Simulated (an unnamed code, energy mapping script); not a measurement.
# FeCl: exchange couplings from total energies

Aim: the exchange couplings of FeCl from the energies of a few collinear orders, and the ordering temperature that they give.

Main program and level: unnamed code; LDA; plane waves, collinear spin, no spin–orbit coupling.

Most raw output is cut from this account.

In doubt: warnings of the run leave room for a lower electronic state (steps 3, 5, 7, 9, 11), so energies may not be the lowest and differences between runs may mislead.

## Step 1: The starting structure

Symmetry: F-43m, No. 216, cubic system. Conventional cell: a = 5.678 Å, b = 5.678 Å, c = 5.678 Å, α = 90.00°, β = 90.00°, γ = 90.00°. Nearest to Fe lie 4 Cl at 2.46 Å. Nearest to Cl lie 4 Fe at 2.46 Å. invented: CuI (F-43m) with Cl for I, Fe for Cu. Farther neighbours and most contacts between anions are not listed.

This cell was built for the study (invented: CuI (F-43m) with Cl for I, Fe for Cu), not taken from an experiment; the compound need not form in this structure.

The cell was relaxed beforehand in the unnamed code under PBE with U = 4.5 eV on Fe d, ortho-atomic projectors, from parallel moments.

No correction acts on the open shell here, which makes this the cheap baseline.

## Step 2: Order 1: parallel, cell A of 4 atoms

Each cell gets its own parallel run on the same mesh, so that most of the mesh error cancels in the differences.

File input.yaml:

```yaml
crystal:
  lattice:
    - [0.0, -2.839141712, -2.839141712]
    - [0.0, 2.839141712, -2.839141712]
    - [5.678283424, 0.0, 0.0]
  atoms:
    - { symbol: Fe, position: [0.0, 0.5, 0.75], spin: 4.0 }
    - { symbol: Fe, position: [0.5, 0.0, 0.25], spin: 4.0 }
    - { symbol: Cl, position: [0.5, 0.5, 0.5] }
    - { symbol: Cl, position: [0.0, 0.0, 0.0] }
magnetization:
  spin_polarized: true
kpoints:
  mp_grid: { grid: [7, 7, 5] }
hamiltonian:
  xc: lda
scf:
  occupations: { method: fermi_dirac, width: 0.05 }
output:
  eigenvalues: true
```

Command:

```console
dft run input.yaml --threads 4 --pin off --max-ram 8192MiB --backend cpu --events-out ev --progress --plain --runs-dir out
```

Run time: 5.7 s. Hardware: 4 threads of Arm Neoverse V2, shared host; peak memory 0.41 GiB.

Spin moment in the sphere by atom:

```tsv
atom	spin moment in the sphere (μB)
Fe1	2.88
Fe2	2.88
Cl3	0.07
Cl4	0.07
```

The run ends ferromagnetic.

## Step 3: Order 2: compensated +−, cell A of 4 atoms

This order reverses 8 of the 12 neighbours at 4.01 Å, 0 of the 6 neighbours at 5.68 Å and 16 of the 24 neighbours at 6.95 Å, counted for an average magnetic atom.

Changes to input.yaml since step 2:

```diff
@@ -7,3 +7,3 @@
     - { symbol: Fe, position: [0.0, 0.5, 0.75], spin: 4.0 }
-    - { symbol: Fe, position: [0.5, 0.0, 0.25], spin: 4.0 }
+    - { symbol: Fe, position: [0.5, 0.0, 0.25], spin: -4.0 }
     - { symbol: Cl, position: [0.5, 0.5, 0.5] }
```

It took 6.7 s on 4 threads; peak memory 0.43 GiB; 25 s of CPU time.

Spin moment in the sphere by atom:

```tsv
atom	spin moment in the sphere (μB)
Fe1	2.70
Fe2	-2.70
Cl3	0.00
Cl4	0.00
```

The run ends antiferromagnetic, 179.13 meV a magnetic atom above the parallel order of its cell (energies taken at zero occupation width, not the printed F).

## Step 4: Order 3: parallel, cell B of 4 atoms

A new cell needs its own zero of energy.

This run holds the same structure in another cell (c 5.678 → 6.954 Å, α 90.0 → 73.2°, β 90.0 → 73.2°, γ 90.0 → 60.0°).

input.yaml, the sections that differ from step 3:

```yaml
crystal:
  lattice:
    - [0.0, -2.839141712, -2.839141712]
    - [-2.839141712, 0.0, -2.839141712]
    - [2.839141712, 2.839141712, -5.678283424]
  atoms:
    - { symbol: Fe, position: [0.125, 0.125, 0.625], spin: 4.0 }
    - { symbol: Fe, position: [0.625, 0.625, 0.125], spin: 4.0 }
    - { symbol: Cl, position: [0.5, 0.5, 0.5] }
    - { symbol: Cl, position: [0.0, 0.0, 0.0] }
kpoints:
  mp_grid: { grid: [8, 8, 8] }
# magnetization, hamiltonian, scf, output: as in step 3
```

The job ended after 10 s (4 threads; peak memory 0.53 GiB).

The run ends ferromagnetic. For each magnetic atom its energy differs from the parallel run of the first cell by -1.96 meV, an error that one common reference would have brought in.

## Step 5: Compensated +− start in cell B (4 atoms)

This order reverses 6 of the 12 neighbours at 4.01 Å, 6 of the 6 neighbours at 5.68 Å and 12 of the 24 neighbours at 6.95 Å, counted for an average magnetic atom.

Changes to input.yaml since step 4:

```diff
@@ -7,3 +7,3 @@
     - { symbol: Fe, position: [0.125, 0.125, 0.625], spin: 4.0 }
-    - { symbol: Fe, position: [0.625, 0.625, 0.125], spin: 4.0 }
+    - { symbol: Fe, position: [0.625, 0.625, 0.125], spin: -4.0 }
     - { symbol: Cl, position: [0.5, 0.5, 0.5] }
```

It took 12 s on 4 threads; peak memory 0.56 GiB; 48 s of CPU time.

The run ends antiferromagnetic, 135.24 meV a magnetic atom above the parallel order of its cell (energies taken at zero occupation width, not the printed F).

## Step 6: Order 5: parallel, cell C of 6 atoms

File input.yaml:

```yaml
crystal:
  lattice:
    - [0.0, -2.839141712, -2.839141712]
    - [-5.678283424, 0.0, 0.0]
    - [2.839141712, 5.678283424, -2.839141712]
  atoms:
    - { symbol: Fe, position: [0.166666667, 0.416666667, 0.333333333], spin: 4.0 }
    - { symbol: Fe, position: [0.833333333, 0.083333333, 0.666666667], spin: 4.0 }
    - { symbol: Fe, position: [0.5, 0.75, 0.0], spin: 4.0 }
    - { symbol: Cl, position: [0.666666667, 0.666666667, 0.333333333] }
    - { symbol: Cl, position: [0.333333333, 0.333333333, 0.666666667] }
    - { symbol: Cl, position: [0.0, 0.0, 0.0] }
magnetization:
  spin_polarized: true
kpoints:
  mp_grid: { grid: [7, 7, 7] }
hamiltonian:
  xc: lda
scf:
  occupations: { method: fermi_dirac, width: 0.05 }
output:
  eigenvalues: true
```

It took 28 s on 4 threads; peak memory 0.81 GiB.

The run ends ferromagnetic. For each magnetic atom its energy differs from the parallel run of the first cell by -0.37 meV, an error that one common reference would have brought in.

## Step 7: Uncompensated ++− start in cell C (6 atoms)

This order reverses 6.67 of the 12 neighbours at 4.01 Å, 2.67 of the 6 neighbours at 5.68 Å and 8 of the 24 neighbours at 6.95 Å, counted for an average magnetic atom.

Changes to input.yaml since step 6:

```diff
@@ -8,3 +8,3 @@
     - { symbol: Fe, position: [0.833333333, 0.083333333, 0.666666667], spin: 4.0 }
-    - { symbol: Fe, position: [0.5, 0.75, 0.0], spin: 4.0 }
+    - { symbol: Fe, position: [0.5, 0.75, 0.0], spin: -4.0 }
     - { symbol: Cl, position: [0.666666667, 0.666666667, 0.333333333] }
```

The job ended after 33 s (4 threads; peak memory 0.84 GiB).

The run ends ferrimagnetic, 147.00 meV a magnetic atom above the parallel order of its cell (energies taken at zero occupation width, not the printed F).

## Step 8: Order 7: parallel, cell D of 6 atoms

The parallel order again, as the reference for this cell.

This run holds the same structure in another cell (b 5.678 → 4.015 Å, c 6.954 → 8.978 Å, α 114.1 → 102.9°, β 106.8 → 102.9°).

input.yaml, the sections that differ from step 7:

```yaml
crystal:
  lattice:
    - [0.0, 2.839141712, 2.839141712]
    - [0.0, 2.839141712, -2.839141712]
    - [-8.517425136, -2.839141712, 0.0]
  atoms:
    - { symbol: Fe, position: [0.416666667, 0.916666667, 0.833333333], spin: 4.0 }
    - { symbol: Fe, position: [0.75, 0.25, 0.5], spin: 4.0 }
    - { symbol: Fe, position: [0.083333333, 0.583333333, 0.166666667], spin: 4.0 }
    - { symbol: Cl, position: [0.0, 0.0, 0.0] }
    - { symbol: Cl, position: [0.333333333, 0.333333333, 0.666666667] }
    - { symbol: Cl, position: [0.666666667, 0.666666667, 0.333333333] }
# magnetization, kpoints, hamiltonian, scf, output: as in step 7
```

The job ended after 17 s (4 threads; peak memory 0.64 GiB; 67 s of CPU time).

The run ends ferromagnetic. For each magnetic atom its energy differs from the parallel run of the first cell by 0.02 meV, an error that one common reference would have brought in.

## Step 9: Run 8 (uncompensated ++−; cell D, 6 atoms)

This order reverses 5.33 of the 12 neighbours at 4.01 Å, 1.33 of the 6 neighbours at 5.68 Å and 16 of the 24 neighbours at 6.95 Å, counted for an average magnetic atom.

Changes to input.yaml since step 8:

```diff
@@ -8,3 +8,3 @@
     - { symbol: Fe, position: [0.75, 0.25, 0.5], spin: 4.0 }
-    - { symbol: Fe, position: [0.083333333, 0.583333333, 0.166666667], spin: 4.0 }
+    - { symbol: Fe, position: [0.083333333, 0.583333333, 0.166666667], spin: -4.0 }
     - { symbol: Cl, position: [0.0, 0.0, 0.0] }
```

The job ended after 22 s (4 threads; peak memory 0.66 GiB).

The run ends ferrimagnetic, 119.03 meV a magnetic atom above the parallel order of its cell (energies taken at zero occupation width, not the printed F).

## Step 10: Parallel start in cell E (6 atoms)

This run holds the same structure in another cell (c 8.978 → 9.835 Å, α 102.9 → 90.0°, β 102.9 → 90.0°, γ 90.0 → 120.0°).

File input.yaml:

```yaml
crystal:
  lattice:
    - [0.0, 2.839141712, 2.839141712]
    - [-2.839141712, 0.0, -2.839141712]
    - [-5.678283424, -5.678283424, 5.678283424]
  atoms:
    - { symbol: Fe, position: [0.333333333, 0.666666667, 0.916666667], spin: 4.0 }
    - { symbol: Fe, position: [0.666666667, 0.333333333, 0.583333333], spin: 4.0 }
    - { symbol: Fe, position: [0.0, 0.0, 0.25], spin: 4.0 }
    - { symbol: Cl, position: [0.0, 0.0, 0.0] }
    - { symbol: Cl, position: [0.333333333, 0.666666667, 0.666666667] }
    - { symbol: Cl, position: [0.666666667, 0.333333333, 0.333333333] }
magnetization:
  spin_polarized: true
kpoints:
  mp_grid: { grid: [7, 7, 3] }
hamiltonian:
  xc: lda
scf:
  occupations: { method: fermi_dirac, width: 0.05 }
output:
  eigenvalues: true
```

It took 7.6 s on 4 threads; peak memory 0.51 GiB.

The run ends ferromagnetic. For each magnetic atom its energy differs from the parallel run of the first cell by 0.35 meV, an error that one common reference would have brought in.

## Step 11: Order 10: uncompensated ++−, cell E of 6 atoms

This order reverses 4 of the 12 neighbours at 4.01 Å, 4 of the 6 neighbours at 5.68 Å and 12 of the 24 neighbours at 6.95 Å, counted for an average magnetic atom.

Changes to input.yaml since step 10:

```diff
@@ -8,3 +8,3 @@
     - { symbol: Fe, position: [0.666666667, 0.333333333, 0.583333333], spin: 4.0 }
-    - { symbol: Fe, position: [0.0, 0.0, 0.25], spin: 4.0 }
+    - { symbol: Fe, position: [0.0, 0.0, 0.25], spin: -4.0 }
     - { symbol: Cl, position: [0.0, 0.0, 0.0] }
```

Run time: 10 s. Hardware: 4 threads; peak memory 0.53 GiB.

The run ends ferrimagnetic, 86.34 meV a magnetic atom above the parallel order of its cell (energies taken at zero occupation width, not the printed F).

## Step 12: The fit

Each energy difference is a sum of couplings weighted by the pairs that the order reverses. A few near shells are fitted to the differences by least squares. Energies are those extrapolated to zero occupation width, not the free energies F.

Energies from the parallel order of the same cell:

```tsv
order	atoms	energy (meV a magnetic atom)	moments (μB)	moments kept as typed	opposed neighbours at 4.01, 5.68, 6.95 Å
parallel in cell A	4	0.00	2.88	yes	0, 0, 0
compensated +− in cell A	4	179.13	2.70	yes	8, 0, 16
parallel in cell B	4	0.00	2.87	yes	0, 0, 0
compensated +− in cell B	4	135.24	2.76	yes	6, 6, 12
parallel in cell C	6	0.00	2.87	yes	0, 0, 0
uncompensated ++− in cell C	6	147.00	2.70 to 2.76	yes	6.67, 2.67, 8
parallel in cell D	6	0.00	2.87	yes	0, 0, 0
uncompensated ++− in cell D	6	119.03	2.72 to 2.80	yes	5.33, 1.33, 16
parallel in cell E	6	0.00	2.88	yes	0, 0, 0
uncompensated ++− in cell E	6	86.34	2.78 to 2.83	yes	4, 4, 12
```

The Heisenberg fit (each pair counts twice, positive J is ferromagnetic):

```tsv
pair	distance (Å)	neighbours	J (meV)
Fe–Fe	4.01	12	11.2
Fe–Fe	5.68	6	-0.0674
Fe–Fe	6.95	24	-0.00637
```

Adding the shell at 8.03 Å gives 11, -0.039, 0.0040 and -0.19 meV and a mean-field temperature of 1023 K.

In mean field these couplings order at 1033 K, at q = 0 (the pattern repeats with the chemical cell).

## Step 13: Ordering temperature by Monte Carlo

Mean field ignores fluctuations and overstates the ordering temperature, so the model is also sampled. The heat capacity peaks where order sets in.

Classical unit spins with these couplings on 8×8×8 copies of a cell that holds the lowest order (512 spins), heat-bath sweeps, cooled from random directions, 1009 sweeps to settle and 3027 measured at each temperature, averaged over 4 runs.

```tsv
T (K)	order along the lowest pattern	net moment	heat capacity (k_B a spin)
124	0.95	0.95	1.08
212	0.91	0.91	1.11
344	0.85	0.85	1.19
432	0.80	0.80	1.28
520	0.74	0.74	1.39
652	0.63	0.63	1.70
740	0.52	0.52	2.09
784	0.44	0.44	2.06
828	0.33	0.33	2.10
916	0.18	0.18	0.87
1048	0.11	0.11	0.37
1136	0.09	0.09	0.27
```

The smoothed heat capacity peaks at 775 K.

## Step 14: Comparison

The first set of orders, under PBE+U (4.5 eV), took 12 min of CPU time summed over its finished orders (seed run apart), these 10 min.

```tsv
quantity	this set	first set
J at 4.01 Å, meV	11.2	-1.40
J at 5.68 Å, meV	-0.0674	-0.0835
J at 6.95 Å, meV	-0.00637	0.0104
ordering temperature, mean field, K	1033	42.6
heat-capacity peak, Monte Carlo, K	775	15.8
```

The coupling that led in the first set goes from -1.40 to 11.2 meV.

## Step 15: Results

```yaml
lowest_order_tried: parallel
largest_fitted_value_fe_fe_at_4p01_a: 11.2 meV
ordering_temperature_mean_field: 1033 K
heat_capacity_peak_monte_carlo: 775 K
```

**Reading.** Of the orders tried, FeCl prefers parallel moments under LDA, and the heat capacity of the fitted model peaks near 775 K (Monte Carlo, classical spins). The coupling at 4.01 Å is -8.0 times that of the first set, at 0.83 times the CPU time. The largest fitted coupling is the Fe–Fe pair at 4.01 Å, ferromagnetic at 11 meV, across a ligand at about 109°. The orders also reverse pairs at 8.03 Å, which are not fitted, so the fitted values hold their part too. With 5 differences for 3 couplings the fit misses by 2.3 meV at most, a small part of the spread. In the fitted orders moments change by up to 6.0 % against the parallel run of the same cell, so the mapping is rough. Every order is gapless on its mesh at this level. In a metal exchange reaches farther, and a short model of fixed moments is less apt; where the compound is in fact an insulator, these couplings come from a wrongly metallic state. Monte Carlo puts the peak at 0.75 of the mean-field temperature, since mean field leaves out fluctuations. In tests on simple cubic and body-centred models such peaks lay 5 to 6 % under the bulk value.

[Logs and program files are shortened in this print: banners, set-up blocks, solver, clock and traceback lines can be left out without a mark of their own.]

[Logs are printed without paths, hosts, clocks, repeated set-up lines and the standing remarks that a program may print on its own settings, such as how far it seeks lower states.]

[Hosts, paths, dates, database ids (printed as entryN), source tags and the programs' standing remarks are cut or masked in the printed files.]

[Where a cell is said to come from a database of computed structures, the database is the Materials Project.]
